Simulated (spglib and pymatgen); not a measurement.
WF4 structure problem

Space group P1 (No. 1); a = 5.2014 Å, b = 5.6425 Å, c = 6.3342 Å, α = 106.40°, β = 111.32°, γ = 90.43°

| atom | site | symmetry | x | y | z |
|---|---|---|---|---|---|
| W | 1a | 1 | 0.9984 | 0.4959 | 0.9990 |
| W | 1a | 1 | 0.5020 | 0.9985 | 0.0029 |
| F | 1a | 1 | 0.1553 | 0.1646 | 0.8611 |
| F | 1a | 1 | 0.3315 | 0.5063 | 0.2686 |
| F | 1a | 1 | 0.8443 | 0.8287 | 0.1416 |
| F | 1a | 1 | 0.7799 | 0.3344 | 0.1462 |
| F | 1a | 1 | 0.6770 | 0.5026 | 0.7262 |
| F | 1a | 1 | 0.5952 | 0.0090 | 0.7367 |
| F | 1a | 1 | 0.2280 | 0.6622 | 0.8612 |
| F | 1a | 1 | 0.4036 | 0.0029 | 0.2691 |

Which reflections appear in the electron diffraction pattern down [112]?

one of each Friedel pair, out to 0.82 1/Å (kinematic intensities, thin crystal, no double diffraction; above 0.5 % of the strongest):

| hkl | g (1/Å) | d (Å) | I (%) |
|---|---|---|---|
| 1 -1 0 | 0.261 | 3.825 | 100 |
| 1 1 -1 | 0.266 | 3.763 | 97 |
| 0 2 -1 | 0.360 | 2.776 | 20 |
| 2 0 -1 | 0.385 | 2.597 | 5.3 |
| 2 -2 0 | 0.523 | 1.912 | 60 |
| 2 2 -2 | 0.532 | 1.881 | 76 |
| 1 -3 1 | 0.571 | 1.753 | 26 |
| 1 3 -2 | 0.577 | 1.734 | 25 |
| 3 -1 -1 | 0.602 | 1.661 | 18 |
| 3 1 -2 | 0.608 | 1.645 | 20 |
| 0 4 -2 | 0.720 | 1.388 | 19 |
| 4 0 -2 | 0.770 | 1.299 | 36 |
| 3 -3 0 | 0.784 | 1.275 | 18 |
| 3 3 -3 | 0.797 | 1.254 | 24 |
| 2 -4 1 | 0.811 | 1.233 | 16 |
| 2 4 -3 | 0.822 | 1.216 | 13 |

The structure is the DFT-relaxed one (GGA, GGA+U or r2SCAN) of Materials Project entry mp-1402840. Worked out with spglib and pymatgen to 0.01 Å.
